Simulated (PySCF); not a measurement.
Gas-phase reaction: 3 ZrO₂ + 6 Br₂ → 3 ZrBr₄ + 2 O₃

Method: PySCF energies (xtb for GFN2) plus ideal-gas RRHO corrections (1 bar). † marks an energy on the PBE0/def2-TZVP geometry and frequencies; other levels use their own. MP2 freezes the core. All species are closed-shell singlets. Zr: scalar-relativistic def2 core potential, no spin-orbit coupling. Br: all electrons, no relativistic terms. MP2 isn't extrapolated to the basis-set limit. Strong static correlation: O₃.

```json
[
 {"level": "GFN2-xTB", "ΔH°(298 K), kJ": "___"},
 {"level": "M06-2X/def2-TZVP†", "ΔH°(298 K), kJ": "-1012"},
 {"level": "MP2/def2-TZVPP†", "ΔH°(298 K), kJ": "-1046"},
 {"level": "PBE/def2-SVP", "ΔH°(298 K), kJ": "___"},
 {"level": "PBE0/def2-QZVP†", "ΔH°(298 K), kJ": "___"},
 {"level": "LDA/def2-TZVP†", "ΔH°(298 K), kJ": "-1120"},
 {"level": "ωB97M-V/def2-TZVP†", "ΔH°(298 K), kJ": "-1005"}
]
```

Problem. Some entries are withheld; supply them.

Solution. 
- GFN2-xTB, ΔH°(298 K), kJ: -1815
- PBE/def2-SVP, ΔH°(298 K), kJ: -1046
- PBE0/def2-QZVP†, ΔH°(298 K), kJ: -979
